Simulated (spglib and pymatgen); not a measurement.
Film: NdAsO4, I4₁/a, origin choice 1 (No. 88), a = b = 5.1257 Å, c = 11.6167 Å, α = β = γ = 90.00°.

Substrate: Si, Fd-3m, origin choice 1 (No. 227), a = b = c = 5.4437 Å, α = β = γ = 90.00°; face (001).

Question: Find a small coincidence cell for low-index faces of NdAsO4 on Si (001), and its misfit.

Answer: This is not unique; one that fits is lattice matching after Zur and McGill, cells up to 250 Å², about 3 % in length and 1 % in angle, strain as put on the film; geometry alone, chemistry at the interface ignored.

```tsv
film face	film meshes	substrate meshes	area (Å²)	side 1 (Å)	side 2 (Å)	angle (°)	strain 1 (%)	strain 2 (%)
(001)	5	9	133.4	11.55	11.55	90.0	+0.8	+0.8
(100)	3	12	177.8	11.55	15.40	90.0	-0.6	+0.1
(110)	none	–	–	–	–	–	–	–
(101)	none	–	–	–	–	–	–	–
```

Si: Coordinates from mp-149 of the Materials Project (computed, not measured).

Structure: Materials Project mp-1095216, relaxed with DFT. Worked out with spglib and pymatgen to 0.01 Å.
